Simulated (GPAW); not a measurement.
# O K ELNES/XANES of TaSnO3 (Pm-3m) from DFT

Aim: the near-edge shape at the O K edge of TaSnO3 (Pm-3m), and what the core hole does to it.

Program: GPAW 26.7.0. Level of theory: X-ray absorption from dipole matrix elements to empty bands, plane-wave PAW PBE, without spin-orbit coupling. Results are calculated unless marked as measured.

## Step 1: The structure

Symmetry: Pm-3m, No. 221, cubic system. The conventional cell has a = 3.880 Å, b = 3.880 Å, c = 3.880 Å, α = 90.00°, β = 90.00°, γ = 90.00°. Nearest to Ta lie 6 O at 1.94 Å. Nearest to Sn lie 12 O at 2.74 Å. Nearest to O lie 2 Ta at 1.94 Å. Farther neighbours and most contacts between anions are not listed.

Structure file:

```cif
data_structure
_symmetry_space_group_name_H-M 'P 1'
_symmetry_Int_Tables_number 1
_cell_length_a 3.8800
_cell_length_b 3.8800
_cell_length_c 3.8800
_cell_angle_alpha 90.000
_cell_angle_beta 90.000
_cell_angle_gamma 90.000
_cell_volume 58.41
loop_
_atom_site_label
_atom_site_type_symbol
_atom_site_fract_x
_atom_site_fract_y
_atom_site_fract_z
_atom_site_occupancy
Ta1 Ta 0.50000 0.50000 0.50000 1
Sn2 Sn 0.00000 0.00000 0.00000 1
O3 O 0.50000 0.50000 0.00000 1
O4 O 0.50000 0.00000 0.50000 1
O5 O 0.00000 0.50000 0.50000 1
```

## Step 2: The field without a hole

The ground state comes first: it tells whether the system has a gap, which decides how the excited electron is treated.

scf.py reads:

```python
import numpy as np
from ase import Atoms
from ase.parallel import parprint, paropen
from gpaw import GPAW, PW, FermiDirac, Mixer, MixerDif, setup_paths
from gpaw.test import gen
setup_paths.insert(0, '.')
gen('O', name='nch1s', xcname='PBE', corehole=(1, 0, 0), write_xml=True)
from gpaw.mpi import world
world.barrier()

atoms = Atoms('TaSnO3',
    cell=[[3.88, 0, 0],
     [0, 3.88, 0],
     [0, 0, 3.88]],
    scaled_positions=[[0.5, 0.5, 0.5],
     [0, 0, 0],
     [0.5, 0.5, 0],
     [0.5, 0, 0.5],
     [0, 0.5, 0.5]],
    pbc=True)
atoms.calc = calc = GPAW(legacy_gpaw=True, mode=PW(500), xc='PBE', setups={2: 'nch1s'},
    kpts={'size': (6, 6, 6), 'gamma': True}, occupations=FermiDirac(0.05),
    charge=0, mixer=Mixer(0.1, 5, 50), maxiter=150,
    convergence={'density': 0.0001}, txt='scf.txt')
energy = atoms.get_potential_energy() + calc.get_reference_energy()
ef = calc.get_fermi_level()
out = dict(energy=energy, fermi=ef, forces=atoms.get_forces().tolist())
parprint(f'all-electron energy {energy:.4f} eV, Fermi level {ef:.4f} eV')
ev = np.array([[calc.get_eigenvalues(k, s) for k in range(len(calc.get_ibz_k_points()))] for s in range(calc.get_number_of_spins())])
out['homo'], out['lumo'], out['counts'] = ev[ev < ef].max(), ev[ev > ef].min(), sorted(set((ev < ef).sum((0, 2)).tolist()))
out['filled'] = (ev[:, 0] < ef).sum(1).tolist()
import json
with paropen('out.json', 'w') as f:
    json.dump(out, f)
```

The run is started by

```console
> OMP_NUM_THREADS=1 mpirun -n 4 gpaw python scf.py
```

Numbers of over 12 decimals in the logs are rounded to 6 here.

The log of the run:

```text
Input parameters:
  convergence: {density: 0.0001}
  kpts: {gamma: True,
         size: (6, 6, 6)}
  maxiter: 150
  mixer: {backend: pulay,
          beta: 0.1,
          method: separate,
          nmaxold: 5,
          weight: 50}
  mode: {ecut: 500.0,
         name: pw}
  occupations: {fixmagmom: False,
                name: fermi-dirac,
                width: 0.05}
  setups: {2: nch1s}
  xc: PBE

Initialize ...

[... PAW data sets ...]

Reference energy: -598305.691726  # eV

Spin-paired calculation

[... convergence settings ...]
Symmetries present (total): 16
  [... symmetry matrices ...]

216 k-points: 6 x 6 x 6 Monkhorst-Pack grid + [1/12,1/12,1/12]
40 k-points in the irreducible part of the Brillouin zone
       k-points in crystal coordinates                weights
   0:     0.00000000    0.00000000    0.00000000          1/216
   1:     0.00000000    0.00000000    0.16666667          2/216
   2:     0.00000000    0.00000000    0.33333333          2/216
   3:     0.00000000    0.00000000    0.50000000          1/216
   4:     0.16666667    0.00000000    0.00000000          4/216
   5:     0.16666667    0.00000000    0.16666667          8/216
   6:     0.16666667    0.00000000    0.33333333          8/216
   7:     0.16666667    0.00000000    0.50000000          4/216
   8:     0.16666667    0.16666667    0.00000000          4/216
   9:     0.16666667    0.16666667    0.16666667          8/216
          ...
  39:     0.50000000    0.50000000    0.50000000          1/216

Wave functions: Plane wave expansion
  Cutoff energy: 500.000 eV
  Number of coefficients (min, max): 1458, 1503
  Pulay-stress correction: 0.000000 eV/Ang^3 (de/decut=0.000000)
  Using FFTW library
  Wavefunction extrapolation:
    Improved wavefunction reuse through dual PAW basis

Occupation numbers: Fermi-Dirac:
  width: 0.0500  # eV

Eigensolver
   Davidson(niter=2)

Densities:
  Coarse grid: 21*21*21 grid
  Fine grid: 42*42*42 grid
  Total Charge: 0.000000

Density mixing:
  Method: separate
  Backend: pulay
  Linear mixing parameter: 0.1
  old densities: 5
  Width of damping distribution: 1.1
  Damping of long wavelength oscillations: 50

[... Hamiltonian set-up ...]
Number of atoms: 5
Number of atomic orbitals: 34
Number of bands in calculation: 31
Number of valence electrons: 45
Bands to converge: occupied

... initialized

Initializing position-dependent things.

Density initialized from atomic densities
Creating initial wave functions:
  31 bands from LCAO basis set

Positions:
   0 Ta     1.940000    1.940000    1.940000    ( 0.0000,  0.0000,  0.0000)
   1 Sn     0.000000    0.000000    0.000000    ( 0.0000,  0.0000,  0.0000)
   2 O      1.940000    1.940000    0.000000    ( 0.0000,  0.0000,  0.0000)
   3 O      1.940000    0.000000    1.940000    ( 0.0000,  0.0000,  0.0000)
   4 O      0.000000    1.940000    1.940000    ( 0.0000,  0.0000,  0.0000)

Unit cell:
           periodic     x           y           z      points  spacing
  1. axis:    yes    3.880000    0.000000    0.000000    21     0.1848
  2. axis:    yes    0.000000    3.880000    0.000000    21     0.1848
  3. axis:    yes    0.000000    0.000000    3.880000    21     0.1848

  Lengths:   3.880000   3.880000   3.880000
  Angles:   90.000000  90.000000  90.000000

Effective grid spacing dv^(1/3) = 0.1848

iter:   1   -41.825658
iter:   2   -39.305363   -0.90  -0.99
iter:   3   -36.963315   -0.66  -1.11
iter:   4   -36.957999   -2.34  -1.52
iter:   5   -36.938062   -3.01  -1.67
iter:   6   -36.931752   -2.39  -1.95
iter:   7   -36.917118c  -3.18  -2.35
iter:   8   -36.916169c  -3.74  -2.69
iter:   9   -36.915374c  -4.30  -2.83
iter:  10   -36.915334c  -5.55  -3.62
iter:  11   -36.915331c  -7.03  -3.83
iter:  12   -36.915330c  -7.29  -3.91
iter:  13   -36.915335c  -6.63  -4.02c
iter:  14   -36.915331c  -7.25  -4.13c
iter:  15   -36.915330c  -7.11  -4.23c
iter:  16   -36.915330c  -8.51c -5.11c

Converged after 16 iterations.

Dipole moment: (-0.000000, -0.000000, -0.000000) |e|*Ang

Energy contributions relative to reference atoms: (reference = -598305.691726)

Kinetic:        +84.306106
Potential:      -79.470901
External:        +0.000000
XC:             -41.842055
Entropy (-ST):   -0.031818
Local:           +0.107429
SIC:             +0.000000
--------------------------
Free energy:    -36.931239
Extrapolated:   -36.915330

Showing only first 2 kpts
 Kpt  Band  Eigenvalues  Occupancy
  0    20      7.04206    2.00000
  0    21      7.04207    2.00000
  0    22     10.78387    2.00000
  0    23     10.78387    2.00000

  1    20      6.97194    2.00000
  1    21      6.97194    2.00000
  1    22     10.80673    2.00000
  1    23     11.57776    1.56933

Fermi level: 11.64242

No gap
No difference between direct/indirect transitions

Forces in eV/Ang:
  0 Ta    0.00000    0.00000    0.00000
  1 Sn   -0.00000   -0.00000    0.00000
  2 O    -0.00000    0.00000    0.00000
  3 O     0.00000   -0.00000    0.00000
  4 O    -0.00000    0.00000    0.00000
Scalar-relativistic atomic PBE calculation for O (Oxygen, Z=8)
Core hole in 1s state (1s occupation: 2.0)
300 radial gridpoints.
|------------------------------------------------|
|------------------------------------------------|
[... the atom generator's iteration count ...]

Energy contributions:
-------------------------
Kinetic:      +74.889487
XC:            -8.275248
Potential:   -141.614183
-------------------------
Total:        -74.999944

state      eigenvalue         ekin         rmax
-----------------------------------------------
1s^2.0 :   -18.913699    29.145489        0.129
2s^2.0 :    -0.880545     3.220963        0.871
2p^4.0 :    -0.331818     2.539146        0.819
-----------------------------------------------
(units: Bohr and Hartree)

Generating PAW setup
Kinetic energy of the core from tauc = 58.337696
Cutoffs:
rc(s)=1.300
rc(p)=1.130
rc(d)=1.170
rc(vbar)=1.300
rc(comp)=1.260
rc(nct)=1.300

Kinetic energy of the core states: 58.290978
Charge: 0.0
Core electrons: 2.0
Valence electrons: 6.0
Pseudo-core charge: 0.000736
Shape function alpha=6.299
Pseudo-electron charge 5.680117
state    eigenvalue         norm
--------------------------------
2s(2) :    -0.880545     1.081993
*s    :     0.119455
2p(4) :    -0.331818     0.878848
*p    :     0.668182
*d    :     0.000000
--------------------------------

Diagonalizing with gridspacing h=0.050

state   all-electron     PAW
-------------------------------
2s:      -0.880545    -0.881653
2p:      -0.331818    -0.335594
*d:                    0.049820
*f:                    0.077145
-------------------------------
all-electron energy -598342.6071 eV, Fermi level 11.6424 eV
```

Run time: 12 s. Hardware: 4 MPI ranks of Arm Neoverse V2, shared host; peak memory 0.2 GiB.

The mesh shows no gap, so the system is treated as a metal and the core electron is put at the Fermi level (neutral cell).

## Step 3: Spectrum without a core hole, O atom 3

Without a hole the spectrum is the empty density of states of the right symmetry on the absorber, weighted by matrix elements. It needs only the small cell and serves as the baseline. The data set with a hole of occupation 0 only carries the core orbital.

The absorber has 2 Ta at 1.94 Å (linear, site symmetry 4/mmm).

xas.py reads:

```python
import numpy as np
from ase import Atoms
from ase.parallel import parprint, paropen
from gpaw import GPAW, PW, FermiDirac, Mixer, MixerDif, setup_paths
from gpaw.test import gen
setup_paths.insert(0, '.')
gen('O', name='nch1s', xcname='PBE', corehole=(1, 0, 0), write_xml=True)
from gpaw.mpi import world
world.barrier()

atoms = Atoms('TaSnO3',
    cell=[[3.88, 0, 0],
     [0, 3.88, 0],
     [0, 0, 3.88]],
    scaled_positions=[[0.5, 0.5, 0.5],
     [0, 0, 0],
     [0.5, 0.5, 0],
     [0.5, 0, 0.5],
     [0, 0.5, 0.5]],
    pbc=True)
atoms.calc = calc = GPAW(legacy_gpaw=True, mode=PW(500), xc='PBE', setups={2: 'nch1s'},
    kpts={'size': (9, 9, 9), 'gamma': True}, occupations=FermiDirac(0.1),
    charge=0, mixer=Mixer(0.1, 5, 50), maxiter=150,
    convergence={'density': 0.0001}, txt='scf.txt')
energy = atoms.get_potential_energy() + calc.get_reference_energy()
ef = calc.get_fermi_level()
out = dict(energy=energy, fermi=ef, forces=atoms.get_forces().tolist())
parprint(f'all-electron energy {energy:.4f} eV, Fermi level {ef:.4f} eV')
ev = np.array([[calc.get_eigenvalues(k, s) for k in range(len(calc.get_ibz_k_points()))] for s in range(calc.get_number_of_spins())])
out['homo'], out['lumo'], out['counts'] = ev[ev < ef].max(), ev[ev > ef].min(), sorted(set((ev < ef).sum((0, 2)).tolist()))
out['filled'] = (ev[:, 0] < ef).sum(1).tolist()

from ase.units import Ha
from gpaw.xas import dipole_matrix_elements
nb = int(calc.get_number_of_electrons() / 2) + 43
top = nb
nscf = calc.fixed_density(kpts={'size': (6, 6, 6), 'gamma': True},
    convergence={'eigenstates': 1.0}, txt='nscf.txt')
nscf.diagonalize_full_hamiltonian(nbands=nb)
cell = atoms.cell.array
ops = [cell.T @ U.T @ np.linalg.inv(cell.T) for U in nscf.wfs.kd.symmetry.op_scc]
E = np.arange(-25, 34, 0.1)
fwhm = np.interp(E, [4, 25], [0.9, 3.5])
Y, X, zero, highest = 0, 0, 1e9, 1e9
for spin in range(nscf.get_number_of_spins()):
    wfs = nscf.wfs
    A = dipole_matrix_elements(wfs.setups[2])
    eps = np.zeros((wfs.kd.nibzkpts, nb))
    d = np.zeros((3, A.shape[1], wfs.kd.nibzkpts, nb), complex)
    for kpt in wfs.kpt_u:
        if kpt.s == spin and 2 in kpt.P_ani:
            eps[kpt.k] = kpt.eps_n * Ha
            d[:, :, kpt.k] = (kpt.weight * wfs.nspins / 2) ** 0.5 * np.inner(A, kpt.P_ani[2])
    world.sum(eps)
    world.sum(d)
    T = np.einsum('amkn,bmkn->abkn', d, d.conj()).real
    T = sum(np.einsum('ai,ijkn,bj->abkn', R, T, R) for R in ops) / len(ops)
    empty = eps > ef
    zero, highest = min(zero, eps[empty].min()), min(highest, eps[:, top - 1].min())
    lines = [(eps, T, empty)] if spin == 0 else lines + [(eps, T, empty)]
for eps, T, empty in lines:
    f = np.einsum('aakn->akn', T).reshape(3, -1)
    x = eps.ravel() - zero
    w = np.interp(x, E, fwhm) / 2.35482
    g = np.exp(-0.5 * ((E[:, None] - x) / w) ** 2) / (w * (2 * np.pi) ** 0.5)
    Y = Y + (f * empty.ravel()) @ g.T
    X = X + (f * ~empty.ravel()) @ g.T
out.update(E=E.round(2).tolist(), xas=Y.tolist(), xes=X.tolist(), zero=zero, valid=highest - zero, nk=len(eps), nb=nb)
for i in range(0, len(E), 10):
    parprint(f'{E[i]:7.2f}', *(f'{v:10.3e}' for v in Y[:, i]))
import json
with paropen('out.json', 'w') as f:
    json.dump(out, f)
```

The run is started by

```console
> OMP_NUM_THREADS=1 mpirun -n 4 gpaw python xas.py
```

The log of the run:

```text
Input parameters:
  convergence: {density: 0.0001}
  kpts: {gamma: True,
         size: (9, 9, 9)}
  maxiter: 150
  mixer: {backend: pulay,
          beta: 0.1,
          method: separate,
          nmaxold: 5,
          weight: 50}
  mode: {ecut: 500.0,
         name: pw}
  occupations: {fixmagmom: False,
                name: fermi-dirac,
                width: 0.1}
  setups: {2: nch1s}
  xc: PBE

Initialize ...

[...]
*p    :     0.668182
*d    :     0.000000
--------------------------------

Diagonalizing with gridspacing h=0.050

state   all-electron     PAW
-------------------------------
2s:      -0.880545    -0.881653
2p:      -0.331818    -0.335594
*d:                    0.049820
*f:                    0.077145
-------------------------------
all-electron energy -598342.6787 eV, Fermi level 11.6780 eV
[...]
32.00  6.755e-05  6.755e-05  4.045e-05
  33.00  7.802e-05  7.802e-05  5.614e-05
[key lines of the parts left out:]
Converged after 15 iterations.
Dipole moment: (-0.000000, -0.000000, -0.000000) |e|*Ang
Free energy:    -37.013790
Fermi level: 11.67805
```

Run time: 96 s. Hardware: 4 MPI ranks; peak memory 0.44 GiB; 6.4 min of CPU time.

The O K spectrum, O atom 3, no core hole (energy from the lowest empty level; intensity scaled to a mean of 1 over the first 20 eV):

| E (eV) | intensity |
| --- | --- |
| -2.0 | 0.00 |
| -1.4 | 0.00 |
| -0.8 | 0.01 |
| -0.2 | 0.16 |
| 0.4 | 0.65 |
| 1.0 | 1.48 |
| 1.6 | 2.08 |
| 2.2 | 2.14 |
| 2.8 | 2.35 |
| 3.4 | 1.77 |
| 4.0 | 0.75 |
| 4.6 | 0.10 |
| 5.2 | 0.09 |
| 5.8 | 0.20 |
| 6.4 | 0.35 |
| 7.0 | 0.43 |
| 7.6 | 0.53 |
| 8.2 | 0.70 |
| 8.8 | 1.02 |
| 9.4 | 1.51 |
| 10.0 | 1.86 |
| 10.6 | 1.94 |
| 11.2 | 1.73 |
| 11.8 | 1.28 |
| 12.4 | 0.87 |
| 13.0 | 0.63 |
| 13.6 | 0.53 |
| 14.2 | 0.48 |
| 14.8 | 0.50 |
| 15.4 | 0.59 |
| 16.0 | 0.73 |
| 16.6 | 0.89 |
| 17.2 | 1.02 |
| 17.8 | 1.07 |
| 18.4 | 1.05 |
| 19.0 | 0.96 |
| 19.6 | 0.82 |
| 20.2 | 0.67 |
| 20.8 | 0.53 |
| 21.4 | 0.42 |
| 22.0 | 0.34 |
| 22.6 | 0.29 |
| 23.2 | 0.27 |
| 23.8 | 0.27 |
| 24.4 | 0.28 |
| 25.0 | 0.30 |
| 25.6 | 0.33 |
| 26.2 | 0.36 |
| 26.8 | 0.39 |
| 27.4 | 0.40 |
| 28.0 | 0.41 |
| 28.6 | 0.40 |
| 29.2 | 0.41 |
| 29.8 | 0.42 |
| 30.4 | 0.45 |
| 31.0 | 0.51 |
| 31.6 | 0.57 |

Main maxima below 24 eV (height): 2.7 eV (2.38), 10.5 eV (1.94) and 17.9 eV (1.08). A K edge sees empty p states; the first features are O p mixed into the empty d states of the Ta neighbours, and the broad ones above probably into the cations' higher empty bands.

The same matrix elements for filled bands give the O K emission of O atom 3 (ground-state approximation; energy from the lowest empty level, largest value 1):

| E (eV) | emission |
| --- | --- |
| -24.00 | 0.00 |
| -23.25 | 0.00 |
| -22.50 | 0.00 |
| -21.75 | 0.00 |
| -21.00 | 0.00 |
| -20.25 | 0.00 |
| -19.50 | 0.00 |
| -18.75 | 0.00 |
| -18.00 | 0.00 |
| -17.25 | 0.00 |
| -16.50 | 0.00 |
| -15.75 | 0.00 |
| -15.00 | 0.00 |
| -14.25 | 0.00 |
| -13.50 | 0.00 |
| -12.75 | 0.00 |
| -12.00 | 0.00 |
| -11.25 | 0.02 |
| -10.50 | 0.11 |
| -9.75 | 0.22 |
| -9.00 | 0.39 |
| -8.25 | 0.56 |
| -7.50 | 0.45 |
| -6.75 | 0.67 |
| -6.00 | 0.68 |
| -5.25 | 0.98 |
| -4.50 | 0.78 |
| -3.75 | 0.27 |
| -3.00 | 0.06 |
| -2.25 | 0.01 |
| -1.50 | 0.00 |
| -0.75 | 0.01 |
| 0.00 | 0.03 |
| 0.75 | 0.00 |
| 1.50 | 0.00 |
| 2.25 | 0.00 |
| 3.00 | 0.00 |

Emission maxima: -8.4 eV (0.60) and -5.0 eV (1.00).

## Step 4: Supercell without a hole, the energy reference

The photon energy needs a difference of total energies, so the cell and mesh of the coming hole run are first run without a hole.

Changes to scf.py since step 2:

```diff
@@ -10,14 +10,29 @@
 
-atoms = Atoms('TaSnO3',
-    cell=[[3.88, 0, 0],
-     [0, 3.88, 0],
-     [0, 0, 3.88]],
-    scaled_positions=[[0.5, 0.5, 0.5],
+atoms = Atoms('Ta4Sn4O12',
+    cell=[[3.88, 3.88, 3.88],
+     [-3.88, 3.88, -3.88],
+     [-3.88, 3.88, 3.88]],
+    scaled_positions=[[0.5, 0, 0],
+     [0, 0.5, 0],
+     [0.5, 0.5, 0.5],
+     [0, 0, 0.5],
      [0, 0, 0],
      [0.5, 0.5, 0],
+     [0, 0.5, 0.5],
      [0.5, 0, 0.5],
-     [0, 0.5, 0.5]],
+     [0.5, 0.25, 0.75],
+     [0, 0.75, 0.75],
+     [0.5, 0.75, 0.25],
+     [0, 0.25, 0.25],
+     [0.25, 0.75, 0],
+     [0.75, 0.25, 0],
+     [0.25, 0.25, 0.5],
+     [0.75, 0.75, 0.5],
+     [0.25, 0, 0.25],
+     [0.75, 0.5, 0.25],
+     [0.25, 0.5, 0.75],
+     [0.75, 0, 0.75]],
     pbc=True)
-atoms.calc = calc = GPAW(legacy_gpaw=True, mode=PW(500), xc='PBE', setups={2: 'nch1s'},
-    kpts={'size': (6, 6, 6), 'gamma': True}, occupations=FermiDirac(0.05),
+atoms.calc = calc = GPAW(legacy_gpaw=True, mode=PW(500), xc='PBE', setups={8: 'nch1s'},
+    kpts={'size': (3, 3, 3), 'gamma': True}, occupations=FermiDirac(0.1),
     charge=0, mixer=Mixer(0.1, 5, 50), maxiter=150,
```

The run is started by

```console
> OMP_NUM_THREADS=1 mpirun -n 4 gpaw python scf.py
```

The log of the run:

```text
Input parameters:
  convergence: {density: 0.0001}
  kpts: {gamma: True,
         size: (3, 3, 3)}
  maxiter: 150
  mixer: {backend: pulay,
          beta: 0.1,
          method: separate,
          nmaxold: 5,
          weight: 50}
  mode: {ecut: 500.0,
         name: pw}
  occupations: {fixmagmom: False,
                name: fermi-dirac,
                width: 0.1}
  setups: {8: nch1s}
  xc: PBE

Initialize ...

[...]
2s(2) :    -0.880545     1.081993
*s    :     0.119455
2p(4) :    -0.331818     0.878848
*p    :     0.668182
*d    :     0.000000
--------------------------------

Diagonalizing with gridspacing h=0.050

state   all-electron     PAW
-------------------------------
2s:      -0.880545    -0.881653
2p:      -0.331818    -0.335594
*d:                    0.049820
*f:                    0.077145
-------------------------------
all-electron energy -2393370.4654 eV, Fermi level 11.6299 eV
[key lines of the parts left out:]
Converged after 16 iterations.
Dipole moment: (-0.000000, -0.000000, -0.000000) |e|*Ang
Free energy:   -147.872059
Fermi level: 11.62991
```

It took 52 s on 4 MPI ranks; peak memory 0.38 GiB; 3.5 min of CPU time.

Reference energy: -2393370.465 eV with the cores included.

[end of part 1 of 2]

[Banner, clock and machine lines of the logs are left out without a mark of their own.]

[Logs are printed without paths, hosts, clocks, repeated set-up lines and the standing remarks that a program may print on its own settings, such as how far it seeks lower states.]

[Hosts, paths, dates, database ids (printed as entryN), source tags and the programs' standing remarks are cut or masked in the printed files.]

[Lists of maxima count a maximum above −3 eV only where it reaches 4 % of the highest in the window and stands out from its surroundings by 2 % of it (1.5 % where it reaches 55 %); shoulders and weaker maxima are passed over, and of the rest the first, up to two pre-edge ones and the few strongest are named.]
